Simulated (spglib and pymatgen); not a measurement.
Space group R-3m, hexagonal axes (No. 166); a = 4.170 Å, b = 4.170 Å, c = 19.809 Å, α = 90.00°, β = 90.00°, γ = 120.00°

```tsv
atom	site	symmetry	x	y	z
Na	3b	-3m	0.0000	0.0000	0.5000
Ce	3a	-3m	0.0000	0.0000	0.0000
S	6c	3m	0.0000	0.0000	0.2551
```

Q: Which reflections appear in the electron diffraction pattern down [101]?

A: one of each Friedel pair, out to 0.84 1/Å (kinematic intensities, thin crystal, no double diffraction; above 0.5 % of the strongest):

```csv
hkl,g (1/Å),d (Å),I (%)
1 -1 -1,0.281,3.553,100
2 -2 -2,0.563,1.776,10
1 2 -1,0.734,1.362,16
2 1 -2,0.740,1.352,7.7
030,0.831,1.204,84
3 0 -3,0.844,1.184,14
3 -3 -3,0.844,1.184,14
```

Coordinates from mp-1221073 of the Materials Project (computed, not measured). Worked out with spglib and pymatgen to 0.01 Å.
